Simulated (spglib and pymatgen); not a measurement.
Film: Fe2PO5, I4₁/amd, origin choice 1 (No. 141), a = b = 5.4184 Å, c = 12.6600 Å, α = β = γ = 90.00°.

Substrate: Pt, Fm-3m (No. 225), a = b = c = 3.9432 Å, α = β = γ = 90.00°; face (111).

Question: Find a small coincidence cell for low-index faces of Fe2PO5 on Pt (111), and its misfit.

Answer: One answer among several that fit: lattice matching after Zur and McGill, cells up to 250 Å², about 3 % in length and 1 % in angle, strain as put on the film; geometry alone, chemistry at the interface ignored.

| film face | film meshes | substrate meshes | area (Å²) | side 1 (Å) | side 2 (Å) | angle (°) | strain 1 (%) | strain 2 (%) |
|---|---|---|---|---|---|---|---|---|
| (001) | 7 | 32 | 215.4 | 5.58 | 38.63 | 90.0 | +2.9 | +1.9 |
| (100) | 3 | 32 | 215.4 | 5.58 | 38.63 | 90.0 | +2.9 | +1.7 |
| (110) | none | – | – | – | – | – | – | – |
| (101) | 5 | 27 | 181.8 | 7.38 | 24.78 | 83.9 | -0.3 | -2.2 |

Pt: Coordinates from mp-126 of the Materials Project (computed, not measured).

The structure is the DFT-relaxed one (GGA, GGA+U or r2SCAN) of Materials Project entry mp-18830. Analysis: spglib and pymatgen, 0.01 Å.
